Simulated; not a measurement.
**Debugging a many-body input for PtSe2 (1T monolayer)**

A first try at the lowest exciton of PtSe2 (1T monolayer), what the program said, and an input that works.

Method: Bethe-Salpeter equation with static RPA screening on LDA, plane waves, PAW.

## (1) The structure

The cell holds 3 atoms: 1 Pt and 2 Se. Cell: a = 3.675 Å, b = 3.675 Å, c = 28.400 Å, α = 90.0°, β = 90.0°, γ = 120.0°. Vacuum lies along c.

The structure was relaxed with LDA. The runs that relaxed it are not among those shown. Spin-orbit coupling is left out unless a step names it. The default PAW set here is soft_2. Its files were made with PBE. The Coulomb interaction is cut off across the vacuum.

## (2) First try

File input.yaml:

```yaml
crystal:
  lattice:
    - [3.6754923933, 0.0, 0.0]
    - [-1.8377461967, 3.183069784, 0.0]
    - [0.0, 0.0, 28.4]
  atoms:
    - { symbol: Pt, position: [0.0, 0.0, 0.5] }
    - { symbol: Se, position: [0.3333333333, 0.6666666667, 0.5453674991] }
    - { symbol: Se, position: [0.6666666667, 0.3333333333, 0.4546325009] }
  periodic: [true, true, false]
kpoints:
  mp_grid: { grid: [6, 6, 1] }
hamiltonian:
  xc: lda
scf:
  occupations: { method: fixed }
gw:
  n_empty_bands: 350
  ecut_chi: 60
  qp_bands: [v2, c2]
  qp_kpoints: band_edges
  screening: { model: contour_deformation }
  bse: { transition_bands: [v3, v1] }
```

Launch:

```sh
> dft run input.yaml --threads 3 --pin off --max-ram 92160MiB --backend cpu --events-out ev --progress --plain --runs-dir out
```

Numbers of over 12 decimals in the logs are rounded to 6 here.

The program printed:

```text
Error: inconsistent input (gw.bse.transition_bands): [v3, v1] must straddle the occupied bands, of which v1 is the highest — the excitonic basis needs ≥ 1 valence and ≥ 1 conduction band; widen the window across the gap
```

It took 0.13 s on 3 threads of AMD EPYC 7R13 (Zen 3), shared host; peak memory 0.1 GiB.

**What went wrong?**

The run ended with an error.

The program's message: “Error: inconsistent input (gw.bse.transition_bands): [v3, v1] must straddle the occupied bands, of which v1 is the highest — the excitonic basis needs ≥ 1 valence and ≥ 1 conduction band; widen the wi …”

The fault: exciton window without empty bands. An electron-hole pair needs filled and empty bands in the window.

## (3) A better input

Light makes an electron and a hole together. The Bethe-Salpeter equation adds their screened attraction and their exchange, in a window of bands around the gap. The screening is rebuilt for this mesh, statically, with 190 empty bands and 100 eV, which need not match the G0W0 run that gave the shift.

input.yaml, the sections that differ from step 2:

```yaml
kpoints:
  mp_grid: { grid: [9, 9, 1] }
gw:
  n_empty_bands: 190
  ecut_chi: 100
  qp_bands: [v1, c1]
  qp_kpoints: []
  bse:
    transition_bands: [v5, c2]
    qp_source: scissors
    spin: both
    broadening: 0.05
    e_max: 6
    de: 0.05
    n_excitons: 12
    scissors: 0.844
# crystal, hamiltonian, scf: as in step 2
```

Launch:

```sh
> dft run input.yaml --threads 3 --pin off --max-ram 92160MiB --backend cuda --events-out ev --progress --plain --runs-dir out --devices 1 --max-vram 13GiB
```

The program printed:

```text
GPUs: using 1 of 1 available (devices: 1).
[...]
device memory: the entry about to start is reckoned to put 1.9 GiB on a device that reports 42.3 GiB free (of which the cap on the GPU budget leaves the run 13.0 GiB)
GPU FFT provider: cuFFT
GPU libraries: cuBLAS 13.8.2, cuFFT 12.4.0, cuSOLVER 12.3.4
Crystal: 3 atoms, lattice volume = 332.262 Å³
Basis set: ecut = 420 eV, 6503 PW (Γ)
Bands: 30, of which v1, the nominal top of the filled ones, is band 25 counted from 1 (24 counted from 0)
Symmetry: 12 space group operations
[...]
k-points: 12 of 81
[...]
GPU buffer pool allocated for 120000 grid points (all kernels)
GPU transforms: local potential and band sums: pruned to the plane-wave sphere, on 25×25×192
[...]
SCF iter   1: F=—  HF=-23012.503688 eV  |F-HF|=—  |Δ(HF+E_count)|=         —  Δρ=2.28e-3  dr2=8.56e-3  ethr=1.77e-3  ⟨swp⟩=7.2  Hψ=1661  notcnv=0  defer=34
[...]
no quasiparticle row is asked (gw.qp_kpoints: []): no self-energy is formed
--- BSE, the full Hamiltonian: transition bands 21..27 (1-based), QP source scissors Δ = 0.8440 eV, η = 0.0500 eV ---
  direct gap over the transition bands E_g = 2.3916 eV
  independent-particle ε₂ (isotropic): the first peak in photon energy that reaches 0.5 of the largest value on the photon grid stands at 2.4000 eV
  singlet: D = 816 transitions (at most N_k N_v N_c = 81·6·2), matrices of 0.89 MB by symmetry, their asymmetry as assembled 1.28e-12
    solver: dense (816 poles)
    ε₂ (isotropic): the first peak in photon energy that reaches 0.5 of the largest value on the photon grid stands at 1.8500 eV
    lowest excitons Ω (binding E_g − Ω): Ω1 = 1.8231 eV (0.5685 eV) Ω2 = 1.8231 eV (0.5685 eV) Ω3 = 1.8368 eV (0.5548 eV)
  triplet (exchange-off; dark — its exciton energies are the physical product): D = 816 transitions (at most N_k N_v N_c = 81·6·2), matrices of 0.89 MB by symmetry, their asymmetry as assembled 1.36e-12
    solver: dense (816 poles)
[...]
[key lines of the parts left out:]
SCF converged after 6 iterations
Free energy (F): -23012.497279 eV
Fermi energy:    -5.912906 eV
```

It took 36 s on 1 × NVIDIA H100 80GB HBM3 (shared by 6 runs) with 3 threads; peak memory 2.4 GiB; 69 s of CPU time.

In the SCF lines HF is the Harris–Foulkes energy and dr2 the Hartree energy of the density residual, in eV; the loop may stop once dr2 is under the threshold and the program's other checks hold. Hψ counts applications of the Hamiltonian.

This step gave:

| Property | Result |
| --- | --- |
| lowest singlet exciton | 1.823 eV |
| binding of the lowest state below the direct gap | 0.5685 eV |
| first strong exciton (over a fiftieth of the strongest listed) | 1.823 eV |
| direct gap of the transition levels | 2.392 eV |
| transitions in the window | 816 |
| lowest triplet exciton | 1.787 eV |
| triplet binding | 0.6044 eV |

The lowest singlet stands at 1.823 eV, 0.568 eV under the least direct gap on its mesh.

## (4) Results

```yaml
first_try: refused after 0.13 s
better_run: lowest singlet 1.82 eV (9×9×1 mesh, bands v5 to c2, scissors 0.844 eV, screening to 100 eV, broadening 0.05 eV)
```

In words: Without the fault the step runs. The lowest singlet lies at 1.823 eV, 0.568 eV below the direct gap of 2.392 eV and is bright. The mesh in the plane is coarse for a sheet; gap and any exciton binding can still move on denser ones. The runs have no spin polarisation. For a closed low-spin shell that is the natural state; where a d or f shell is open it is a constraint, and the gap is then not the crystal's own. With d states at the gap, one-shot GW leans hard on its start. The many-body steps are scalar-relativistic: spin-orbit coupling is not in them.

[Paths, hosts, dates, memory and timing lines, banners, echoed tables and standing remarks are left out of the program output.]

[Logs are printed without paths, hosts, clocks, repeated set-up lines and the standing remarks that a program may print on its own settings, such as how far it seeks lower states.]

[Runs of the session that timed out or met a known fault of the program may be left out.]

[Cells called generated may have been cut or substituted from an entry of the Crystallography Open Database or the Materials Project.]

[Hosts, paths, dates, database ids (printed as entryN), source tags and the programs' standing remarks are cut or masked in the printed files.]
